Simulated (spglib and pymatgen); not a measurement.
**MoS₂: one structure**

A powder of MoS2 is hexagonal.

Simulated powder pattern, Fe Kα, λ = 1.93735 Å (kinematic, ideal powder, no thermal factors, no anomalous dispersion; the 18 strongest lines at most, above 1 %, up to 2θ = 90°):

```tsv
2θ (°)	I/Imax (%)
6.41	100
12.83	15
19.30	3.0
41.13	1.2
41.67	2.3
43.26	2.2
45.81	2.5
49.21	3.0
53.34	3.0
58.10	2.4
63.44	1.5
75.32	1.3
```

Problem. Index the lines and give the lattice centring and cell parameters.

Solution. Centring P, a = 3.184 Å, b = 3.184 Å, c = 17.335 Å, α = 90.00°, β = 90.00°, γ = 120.00°. Lines: 6.41° (0001), 12.83° (0002), 19.30° (0003), 41.13° (1 0 -1 0), 41.67° (1 0 -1 1), 43.26° (1 0 -1 2), 45.81° (1 0 -1 3), 49.21° (1 0 -1 4), 53.34° (1 0 -1 5), 58.10° (1 0 -1 6), 63.44° (1 0 -1 7), 75.32° (1 1 -2 1). The structure behind the pattern has space group P-6m2 (No. 187); the lines alone need not fix it.

Structure: Materials Project mp-1023924, relaxed with DFT. (spglib and pymatgen; tolerance 0.01 Å.)
